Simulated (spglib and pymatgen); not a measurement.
Simulated powder pattern, Cu Kα, λ = 1.54184 Å (kinematic, ideal powder, no thermal factors, no anomalous dispersion; the 14 strongest lines at most, above 1 %, up to 2θ = 90°):

```csv
2θ (°),I/Imax (%)
20.33,11
35.60,55
40.41,21
41.34,45
42.71,78
46.63,23
47.74,100
50.44,11
51.37,29
63.94,9.9
68.84,18
75.38,30
75.49,18
83.80,24
```

Task: Pick the candidate that matches the pattern.
(A) GdScGe, I4/mmm (No. 139), a = b = 4.2531 Å, c = 15.6651 Å, α = β = γ = 90.00°
(B) PrScGe, I4/mmm (No. 139), a = b = 4.3378 Å, c = 16.1194 Å, α = β = γ = 90.00°
(C) ScCoGe, Pnma (No. 62), a = 6.4817 Å, b = 4.0439 Å, c = 6.9517 Å, α = β = γ = 90.00°
(D) Sc(CoGe)6, P6/mmm (No. 191), a = b = 5.0437 Å, c = 7.7906 Å, α = β = 90.00°, γ = 120.00°

Result: D, Sc(CoGe)6, P6/mmm (No. 191), a = b = 5.0437 Å, c = 7.7906 Å, α = β = 90.00°, γ = 120.00°

Other candidates: PrScGe, DFT-relaxed, Materials Project mp-4738; ScCoGe, DFT-relaxed, Materials Project mp-1095261; GdScGe, DFT-relaxed, Materials Project mp-4796.

Coordinates from mp-1104953 of the Materials Project (computed, not measured). (spglib and pymatgen; tolerance 0.01 Å.)
